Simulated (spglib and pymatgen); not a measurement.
SbS$_{8}$Cl$_{3}$: a form to analyse

```cif
data_Cl6S16Sb2
_chemical_formula_sum 'Sb2 S16 Cl6'
_space_group_name_H-M_alt 'P-1'
_space_group_IT_number 2
_space_group_name_Hall '-P 1'
_cell_length_a 8.25235
_cell_length_b 8.88612
_cell_length_c 10.96179
_cell_angle_alpha 95.566
_cell_angle_beta 107.597
_cell_angle_gamma 111.248
loop_
_space_group_symop_operation_xyz
  'x, y, z'
  '-x, -y, -z'
loop_
_atom_site_label
_atom_site_type_symbol
_atom_site_symmetry_multiplicity
_atom_site_Wyckoff_symbol
_atom_site_fract_x
_atom_site_fract_y
_atom_site_fract_z
_atom_site_occupancy
Sb1 Sb 2 i 0.19130 0.92960 0.15170 1
S1 S 2 i 0.14920 0.49010 0.18040 1
S2 S 2 i 0.28150 0.57310 0.37990 1
S3 S 2 i 0.72210 0.20080 0.56600 1
S4 S 2 i 0.06060 0.76960 0.49730 1
S5 S 2 i 0.87610 0.33070 0.13940 1
S6 S 2 i 0.71090 0.45820 0.09230 1
S7 S 2 i 0.65710 0.52460 0.25470 1
S8 S 2 i 0.16000 0.23360 0.65390 1
Cl1 Cl 2 i 0.49590 0.04320 0.78810 1
Cl2 Cl 2 i 0.23000 0.10400 0.99800 1
Cl3 Cl 2 i 0.24750 0.15160 0.32140 1
```

Task: Compute the powder pattern for Co Kα radiation (λ = 1.79026 Å).

Result: Simulated powder pattern, Co Kα, λ = 1.79026 Å (kinematic, ideal powder, no thermal factors, no anomalous dispersion; the 30 strongest lines at most, above 1 %, up to 2θ = 90°):

```tsv
2θ (°)	I/Imax (%)	hkl
10.11	33	(001)
12.76	27	(010)
14.24	61	(-1 0 1)
14.35	28	(100)
16.58	49	(-1 1 1)
18.07	34	(011)
19.16	38	(1 -1 1)
20.41	22	(101)
21.45	32	(1 1 -1)
23.25	18	(-1 1 2)
24.59	68	(1 1 -2)
25.68	19	(020)
26.09	29	(-1 2 1)
26.99	17	(1 -1 2)
28.70	19	(-2 0 2)
28.89	100	(0 -2 2)
28.94	62	(200)
29.83	61	(021)
31.85	16	(-1 2 2)
31.99	39	(-1 1 3)
33.00	38	(2 -2 1)
35.30	16	(0 -2 3)
38.08	17	(1 2 -3)
38.14	16	(-3 1 1)
38.32	22	(-1 0 4)
39.68	20	(-1 2 3)
40.26	17	(3 -1 0)
41.28	23	(-3 0 1)
46.96	22	(-3 3 2)
57.20	16	(3 2 -3)
```

Coordinates from mp-28064 of the Materials Project (computed, not measured). Analysis: spglib and pymatgen, 0.01 Å.
